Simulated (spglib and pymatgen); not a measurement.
Space group R-3, hexagonal axes (No. 148); a = b = 8.5656 Å, c = 20.9248 Å, α = β = 90.00°, γ = 120.00°

```tsv
atom	site	symmetry	x	y	z
Ti	6c	3.	0.0000	0.0000	0.1462
Ti	6c	3.	0.0000	0.0000	0.3664
Mn	3a	-3.	0.0000	0.0000	0.0000
P	18f	1	0.3761	0.0493	0.0801
O	18f	1	0.4711	0.1579	0.0215
O	18f	1	0.1909	0.1818	0.1923
O	18f	1	0.0315	0.2002	0.4163
O	18f	1	0.1832	0.0209	0.0794
```

### Question
Can this crystal be polar, piezoelectric or chiral, and how many independent tensor components has it?

### Answer
```
Quantity                                                                                                              Value
------------------------  -------------------------------------------------------------------------------------------------
Point group                                                                                                              -3
Centre of inversion                                                                                                     yes
Chiral (Sohncke) group                                                                                                   no
Spontaneous polarisation                                                                                          forbidden
Dielectric tensor                                                                     2 independent; non-zero ε11, ε22, ε33
Piezoelectric tensor                                                                                               all zero
Elastic tensor            7 independent; non-zero C11, C12, C13, C14, C15, C22, C23, C24, C25, C33, C44, C46, C55, C56, C66
```

(Cartesian frame: a along x, b in the xy plane; Voigt indices.)

Coordinates from mp-19383 of the Materials Project (computed, not measured). Worked out with spglib and pymatgen to 0.01 Å.
